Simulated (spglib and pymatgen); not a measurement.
Space group I4₁22 (No. 98); a = b = 12.5021 Å, c = 11.4912 Å, α = β = γ = 90.00°

```csv
atom,site,symmetry,x,y,z
La,8d,..2,0.1131,0.1131,0.5000
La,16g,1,0.6306,0.1327,0.0299
Ni,8e,..2,0.3732,0.6268,0.0000
Br,8e,..2,0.1191,0.6191,0.2500
Br,16g,1,0.1269,0.1232,0.2360
```

Q: Do the factor-group analysis of the Γ-point phonons.

A: Point group 422, 28 atoms in the primitive cell, 84 modes. Γ = 9A1 + 12A2 + 12B1 + 9B2 + 21E. Acoustic: A2 + E. IR active: 11A2 + 20E. Raman active: 9A1 + 12B1 + 9B2 + 20E. Silent: none. (Labels as in phonopy's character tables, standard setting.)

Q: Which tensor components does the point group allow?

A: 
```
Item                                                                                   Result
------------------------  -------------------------------------------------------------------
Point group                                                                               422
Centre of inversion                                                                        no
Chiral (Sohncke) group                                                                    yes
Spontaneous polarisation                                                            forbidden
Dielectric tensor                                       2 independent; non-zero ε11, ε22, ε33
Piezoelectric tensor                                         1 independent; non-zero d14, d25
Elastic tensor            6 independent; non-zero C11, C12, C13, C22, C23, C33, C44, C55, C66
```

(Cartesian frame: a along x, b in the xy plane; Voigt indices.)

Coordinates from mp-866714 of the Materials Project (computed, not measured). By spglib and pymatgen, symprec 0.01 Å.
